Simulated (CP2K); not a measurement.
Methoxyacetylene has these distinct C atoms: C1 (bonded to C and H), C2 (bonded to C and O) and C4 (bonded to O and 3 H).

```xyz
8

C     1.9300    0.0147    0.8706
C     0.9330   -0.3977    0.3165
O    -0.1179   -0.8975   -0.2839
C    -1.1929    0.0647   -0.5189
H     2.8102    0.3749    1.3559
H    -0.8303    0.8769   -1.1620
H    -1.9847   -0.5007   -1.0183
H    -1.5474    0.4646    0.4401
```

Their partial C K spectra (CP2K XAS_TDP, all-electron GAPW, PBEh(45%), aug-cc-pVDZ, TDA, GW2X-corrected core level, no relativity) are given in random order, each times the number of alike atoms.

Gaussian full width 0.5 eV, oscillator strength per eV, alike atoms added, rows of zeros left out:

```csv
E (eV),curve 1,curve 2,curve 3
287.75,0.005,0.000,0.000
288.00,0.039,0.000,0.000
288.25,0.084,0.000,0.000
288.50,0.052,0.000,0.000
288.75,0.050,0.000,0.000
289.00,0.076,0.000,0.000
289.25,0.033,0.006,0.000
289.50,0.004,0.050,0.000
289.75,0.001,0.128,0.000
290.00,0.002,0.153,0.000
290.25,0.010,0.103,0.000
290.50,0.018,0.024,0.001
290.75,0.012,0.004,0.015
291.00,0.010,0.010,0.071
291.25,0.013,0.012,0.084
291.50,0.012,0.003,0.025
291.75,0.009,0.000,0.002
292.00,0.016,0.001,0.000
292.25,0.019,0.003,0.000
292.50,0.006,0.003,0.003
292.75,0.002,0.003,0.034
293.00,0.004,0.004,0.095
293.25,0.008,0.003,0.068
293.50,0.014,0.001,0.013
293.75,0.013,0.001,0.008
294.00,0.009,0.002,0.015
294.25,0.003,0.005,0.013
294.50,0.001,0.005,0.013
294.75,0.001,0.006,0.011
295.00,0.002,0.004,0.010
295.25,0.004,0.008,0.020
295.50,0.002,0.014,0.035
295.75,0.003,0.009,0.044
296.00,0.015,0.005,0.038
296.25,0.020,0.005,0.019
296.50,0.007,0.008,0.008
296.75,0.001,0.008,0.005
297.00,0.000,0.005,0.002
297.25,0.002,0.014,0.002
297.50,0.006,0.027,0.002
297.75,0.005,0.013,0.003
298.00,0.001,0.002,0.003
298.25,0.001,0.001,0.002
298.50,0.009,0.002,0.005
298.75,0.026,0.007,0.006
```

**Question.** Which curve belongs to which atom?

Curve 1: C1 (bonded to C and H), leading line at 288.26 eV (f = 0.045 an atom), ionisation energy 291.70 eV, term value 3.44 eV. Curve 2: C2 (bonded to C and O), leading line at 289.76 eV (f = 0.056 an atom), ionisation energy 293.45 eV, term value 3.69 eV. Curve 3: C4 (bonded to O and 3 H), leading line at 291.16 eV (f = 0.050 an atom), ionisation energy 294.58 eV, term value 3.42 eV. The leading line of an atom is its first one with 35 % of the strongest within 2.5 eV of its lowest line over the strength cut. A line lies at the core ionisation energy, which rises as an atom loses charge to its neighbours or to a π system, less the term value, which is large for a low π* or σ* orbital with weight on that atom.

Cost of the run (CP2K, core-level spectrum, PBEh(45%), all-electron, C3H4O, 8 atoms, basis aug-cc-pVDZ): 22 s of wall time on 2 threads of Arm Neoverse V1, shared host.

[Banner, clock and machine lines of the logs are left out without a mark of their own.]

[Logs are printed without paths, hosts, clocks, repeated set-up lines and the standing remarks that a program may print on its own settings, such as how far it seeks lower states.]

[Hosts, paths, dates, database ids (printed as entryN), source tags and the programs' standing remarks are cut or masked in the printed files.]
